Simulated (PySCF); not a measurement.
Gas-phase reaction: In(CH₃)₃ + InCH₃ = 2 C₂H₃ (vinyl) + 2 InH₃

Energies from PySCF, thermal terms from the rigid-rotor harmonic-oscillator model, ideal gas at 1 bar. † marks an energy on the PBE0/def2-TZVP geometry and frequencies. Open shells (unrestricted): C₂H₃ (vinyl) (multiplicity 2); the rest are closed-shell singlets. B3LYP is the form with VWN-RPA correlation. In: scalar-relativistic def2 core potential, no spin-orbit coupling. InCH₃, InH₃: computed as isolated molecules; such fragments, hydroxides, amides, oligomers or adducts are transient or little studied in the gas.

B3LYP/def2-TZVP† gives ΔH°(298 K) = 712 kJ.

### Question
What do ωB97X-V/def2-TZVP†, PBE0/def2-SVP†, LDA/def2-TZVP† give?

### Answer
ωB97X-V/def2-TZVP†: 744 kJ; PBE0/def2-SVP†: 748 kJ; LDA/def2-TZVP†: 822 kJ. For scale, ΔH°(298 K) is 712 kJ at this level, 744 kJ at ωB97M-V/def2-TZVP†, and runs from 695 to 822 kJ over the 11 levels computed.
